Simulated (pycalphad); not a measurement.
An equivalent pycalphad script:

```python
from pycalphad import Database, equilibrium, calculate, variables as v
import numpy as np
db = Database('COST507.tdb')
comps = ['AL', 'SN', 'ZN', 'VA']
phases = ['BCT_A5', 'FCC_A1', 'HCP_ZN', 'LIQUID']
eq = equilibrium(db, comps, phases, {v.X('SN'): 0.0806, v.X('ZN'): 0.0214, v.T: np.arange(1100, 349, -20), v.P: 101325, v.N: 1}, output=['HM', 'SM'])
```

Computed with pycalphad from the COST 507 light-alloy database (1999), at 1 atm. The data set is of 1999 and partly superseded. Amounts are mole fractions of atoms.

Results at three of the temperatures:

```
T = 820.00 K, P = 101325 Pa, N = 1 mol of atoms
G = -34128 J/mol, H = 16796 J/mol, S = 62.10 J/(mol K)  (SER reference)
chemical potentials (J/mol): Al -31388, Sn -57835, Zn -59801
phase             fraction      x(Al)      x(Sn)      x(Zn)
FCC_A1              0.8400     0.9839     0.0015     0.0145
LIQUID              0.1600     0.4467     0.4957     0.0576
```

```
T = 540.00 K, P = 101325 Pa, N = 1 mol of atoms
G = -18719 J/mol, H = 7283 J/mol, S = 48.15 J/(mol K)  (SER reference)
chemical potentials (J/mol): Al -17362, Sn -30714, Zn -30464
phase             fraction      x(Al)      x(Sn)      x(Zn)
FCC_A1              0.9123     0.9815   7.96e-05     0.0184
LIQUID              0.0877     0.0295     0.9180     0.0525
```

```
T = 380.00 K, P = 101325 Pa, N = 1 mol of atoms
G = -11875 J/mol, H = 2314 J/mol, S = 37.34 J/(mol K)  (SER reference)
chemical potentials (J/mol): Al -11068, Sn -19746, Zn -16088
phase             fraction      x(Al)      x(Sn)      x(Zn)
FCC_A1              0.9161     0.9801   9.08e-07     0.0199
BCT_A5              0.0810     0.0015     0.9952     0.0033
HCP_ZN              0.0029     0.0013   4.86e-05     0.9986
```

Changes of the phase set, refined by bisection:

```
T (°C)              phases above              phases below
------  ------------------------  ------------------------
614.5                     LIQUID           FCC_A1 + LIQUID
216.5            FCC_A1 + LIQUID  BCT_A5 + FCC_A1 + LIQUID
214.0   BCT_A5 + FCC_A1 + LIQUID           BCT_A5 + FCC_A1
117.7            BCT_A5 + FCC_A1  BCT_A5 + FCC_A1 + HCP_ZN
```

FCC_A1 is fcc; HCP_ZN is hcp (Zn); BCT_A5 is bct (Sn).
